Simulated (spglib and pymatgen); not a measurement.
# CeP in Fm-3m

```cif
data_Ce4P4
_chemical_formula_sum 'Ce4 P4'
_space_group_name_H-M_alt 'Fm-3m'
_space_group_IT_number 225
_space_group_name_Hall '-F 4 2 3'
_cell_length_a 5.92478
_cell_length_b 5.92478
_cell_length_c 5.92478
_cell_angle_alpha 90.000
_cell_angle_beta 90.000
_cell_angle_gamma 90.000
loop_
_atom_site_label
_atom_site_type_symbol
_atom_site_symmetry_multiplicity
_atom_site_Wyckoff_symbol
_atom_site_fract_x
_atom_site_fract_y
_atom_site_fract_z
_atom_site_occupancy
Ce1 Ce 4 a 0.00000 0.00000 0.00000 1
P1 P 4 b 0.50000 0.50000 0.50000 1
```

### Question
What layers does a cut along (111) meet, and what is the surface unit cell?

### Answer
Surface mesh 4.189 Å × 4.189 Å, angle 120.0°, area 15.20 Å². The stacking repeats (up to a lateral shift) every 3.421 Å. Layers (atoms within 0.1 Å grouped), per mesh:

```tsv
layer	height (Å)	atoms	gap to next (Å)
1	0.00	P	1.71
2	1.71	Ce	1.71
```

Coordinates from mp-2154 of the Materials Project (computed, not measured). (spglib and pymatgen; tolerance 0.01 Å.)
